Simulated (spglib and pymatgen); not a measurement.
# TiPd2 structure problem

Space group Immm (No. 71); a = 3.092 Å, b = 3.415 Å, c = 8.651 Å, α = 90.00°, β = 90.00°, γ = 90.00°

```tsv
atom	site	symmetry	x	y	z
Ti	2a	mmm	0.0000	0.0000	0.0000
Pd	4i	mm2	0.0000	0.0000	0.3423
```

### Question
Which lines does a powder of this crystal give with Cu Kα radiation (λ = 1.54184 Å)?

### Answer
Simulated powder pattern, Cu Kα, λ = 1.54184 Å (kinematic, ideal powder, no thermal factors, no anomalous dispersion; the 30 strongest lines at most, above 1 %, up to 2θ = 90°):

```csv
2θ (°),I/Imax (%),hkl
20.53,5.8,(002)
28.09,19,(011)
30.70,15,(101)
39.31,100,(110)
40.96,86,(013)
41.76,6.2,(004)
42.88,75,(103)
44.74,3.2,(112)
53.68,19,(020)
58.69,8.8,(114)
59.81,13,(200)
63.12,3.6,(121)
64.64,9.5,(006)
67.35,3.0,(211)
70.23,2.6,(024)
71.03,31,(123)
75.05,26,(213)
75.60,2.1,(204)
78.34,21,(116)
83.12,2.5,(017)
84.41,2.4,(107)
84.54,9.8,(220)
88.82,8.0,(026)
```

Structure: Materials Project mp-1061861, relaxed with DFT. (spglib and pymatgen; tolerance 0.01 Å.)
